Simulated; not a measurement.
Consider the energy of configuration A over configuration B. The value is E(A) − E(B).

Cell A: a stack of composition Ti2CO2 on the in-plane vectors of Ti (hcp, P6₃/mmc) (0001), but not a cut of that crystal, 5 atoms, hexagonal cell of 2.94 Å (7.5 Å²), symmetry P-3m1, 4.8 Å thick under 15 Å of vacuum, so it may be strained; planes from bottom to top: O | Ti | C | Ti | O; foreign atoms: C bound to 6 Ti at 2.19 Å; two times O bound to 3 Ti at 1.98 Å; a model cell; spin state with PBE: run without spin, k-point mesh 17×17×1.
```
Ti2CO2
1.0
    2.93958     0.00000     0.00000
    1.46979     2.54575     0.00000
    0.00000     0.00000    19.96575
C Ti O
1 2 2
Direct
  0.00000   0.00000   0.50000
  0.33333   0.33333   0.56955
  0.66667   0.66667   0.43045
  0.00000   0.00000   0.62109
  0.00000   0.00000   0.37891
```

Cell B: a stack of composition Ti2CO2 on the in-plane vectors of Ti (hcp, P6₃/mmc) (0001), but not a cut of that crystal, 5 atoms, hexagonal cell of 2.94 Å (7.5 Å²), symmetry P-3m1, 4.5 Å thick under 15 Å of vacuum, so it may be strained; planes from bottom to top: O | Ti | C | Ti | O; foreign atoms: C bound to 6 Ti at 2.15 Å; two times O bound to 3 Ti at 1.95 Å; a model cell; partly filled levels (a metallic host or states in the gap) with PBE; spin state with PBE: run without spin, k-point mesh 17×17×1.
```
CELL_PARAMETERS angstrom
      2.93958     0.00000     0.00000
      1.46979     2.54575     0.00000
      0.00000     0.00000    19.96575
ATOMIC_POSITIONS crystal
  C  0.00000 0.00000 0.50000
  Ti 0.33333 0.33333 0.56609
  Ti 0.66667 0.66667 0.43391
  O  0.66667 0.66667 0.61372
  O  0.33333 0.33333 0.38628
```

Computed with an electronic-structure code (plane waves, PAW), its PAW set soft_1, cutoff 420 eV, 500 eV for r2SCAN. The structures are at rest with PBE, within the held lattices; other levels are single points on them. Neutral cells; Fermi-Dirac smearing of at most 0.10 eV in the solids, energies taken to zero width. The lattices are those relaxed with PBE or held as stated, so at other levels the solids can be strained, which adds to the spread. A dispersion term (D3(BJ), or D4 for r2SCAN) was computed beside these levels and is taken off wherever the name lacks it. Static lattices, no vibrational contributions. Cells are local rest points, mostly with their start's symmetry. Values are for these cell sizes. Cell A has symmetry P-3m1 and got no random move, so less symmetric positions, which may lie lower, weren't tried. Cell B has symmetry P-3m1 and got no random move, so less symmetric positions, which may lie lower, weren't tried.

Q: Predict the value from r2SCAN.

A: 1.89 eV for A less B, so B lies lower.

Q: How does the value move with the functional?

A: 
```csv
Method,value (eV),less r2SCAN
PBE,1.70,-0.19
```

The levels span 0.19 eV, from PBE (1.70) to r2SCAN (1.89).

The program is a code for electronic structure.
